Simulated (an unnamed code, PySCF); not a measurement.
Series Al-XY, Y = fluoro, computed as singlets and as triplets. All species are isolated molecules in the gas phase. One relaxed conformer stands for each flexible species; it need not be the lowest. Strings in code marks are SMILES.

Quantity: adiabatic spin-state energy, in kJ/mol. HF references are unrestricted for open shells and restricted for singlets. The restricted reference of `[F][Al-][F]`, `[F][Al-][SH]` and `[F][AlH-]` is unstable towards unrestricted orbitals. Levels without diffuse functions put anions too high.

Level 1: frozen-core CCSD(T)/aug-cc-pVQZ // PBE0-D3(BJ)/def2-TZVPD (unnamed code)
Level 2: B3LYP/aug-cc-pVTZ // PBE0-D3(BJ)/def2-TZVPD (unnamed code)
Level 3: PBE-D3(BJ)/def2-TZVPD // PBE0-D3(BJ)/def2-TZVPD (PySCF)
Level 4: HF/6-31G* // PBE0-D3(BJ)/def2-TZVPD (PySCF)

```json
[
 {"species": "`[F][Al-][F]`: multiplicity 3 minus multiplicity 1", "level 1": "___", "level 2": "186.3", "level 3": "200.6", "level 4": "148.2"},
 {"species": "`[F][AlH-]`: multiplicity 3 minus multiplicity 1", "level 1": "103.5", "level 2": "102.4", "level 3": "___", "level 4": "___"},
 {"species": "`[F][Al-][SH]`: multiplicity 3 minus multiplicity 1", "level 1": "167.9", "level 2": "169.7", "level 3": "162.2", "level 4": "119.2"}
]
```

**Question.** Complete the blanks.

**Answer.** 
- `[F][Al-][F]`: multiplicity 3 minus multiplicity 1, level 1: 185.9
- `[F][AlH-]`: multiplicity 3 minus multiplicity 1, level 3: 106.4
- `[F][AlH-]`: multiplicity 3 minus multiplicity 1, level 4: 59.4
